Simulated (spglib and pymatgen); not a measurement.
YbNbO$_{4}$ in C2/c

Space group C2/c (No. 15); a = 7.436 Å, b = 10.946 Å, c = 5.254 Å, α = γ = 90.00°, β = 134.18°

```
atom  site  symmetry       x       y       z
----  ----  --------  ------  ------  ------
Yb      4e         2  0.0000  0.3744  0.2500
Nb      4e         2  0.0000  0.1211  0.7500
O       8f         1  0.3215  0.2822  0.3123
O       8f         1  0.2405  0.0306  0.1787
```

What layers does a cut along (010) meet, and what is the surface unit cell?

Surface mesh 5.254 Å × 5.334 Å, angle 90.8°, area 28.02 Å². The stacking repeats (up to a lateral shift) every 5.473 Å. Layers (atoms within 0.1 Å grouped), per mesh:

```tsv
layer	height (Å)	atoms	formal charge	gap to next (Å)
1	0.00	O2	-4	0.71
2	0.71	O2	-4	1.03
3	1.74	Yb Nb	+8	1.02
4	2.75	O2	-4	0.67
5	3.42	O2	-4	1.02
6	4.44	Nb Yb	+8	1.03
```

With formal charges Yb +3, Nb +5, O -2: the layers are charged, but a repeat unit that starts at layer 2 has no dipole, Tasker type II (non-polar for that cut).

The structure is the DFT-relaxed one (GGA, GGA+U or r2SCAN) of Materials Project entry mp-5466. (spglib and pymatgen; tolerance 0.01 Å.)
